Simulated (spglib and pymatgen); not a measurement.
Space group Cmcm (No. 63); a = 4.497 Å, b = 17.375 Å, c = 11.786 Å, α = β = γ = 90.00°

```
atom  site  symmetry       x       y       z
----  ----  --------  ------  ------  ------
Cs      4c       m2m  0.0000  0.2492  0.2500
Lu      4a     2/m..  0.0000  0.0000  0.0000
Cd      4c       m2m  0.0000  0.5391  0.2500
Te      8f       m..  0.0000  0.6184  0.0423
Te      4c       m2m  0.0000  0.0638  0.7500
```

**Question.** Describe the stacking of atomic layers parallel to (010) and the surface mesh of an ideal cut.

**Answer.** Surface mesh 4.497 Å × 11.786 Å, angle 90.0°, area 53.00 Å². The stacking repeats (up to a lateral shift) every 8.688 Å. Layers (atoms within 0.1 Å grouped), per mesh:

| layer | height (Å) | atoms | gap to next (Å) |
|---|---|---|---|
| 1 | 0.01 | Cs2 | 2.29 |
| 2 | 2.30 | Te2 | 0.95 |
| 3 | 3.25 | Te | 0.43 |
| 4 | 3.68 | Cd | 0.68 |
| 5 | 4.36 | Lu2 | 0.68 |
| 6 | 5.04 | Cd | 0.43 |
| 7 | 5.47 | Te | 0.95 |
| 8 | 6.41 | Te2 | 2.29 |

Coordinates from mp-12492 of the Materials Project (computed, not measured). (spglib and pymatgen; tolerance 0.01 Å.)
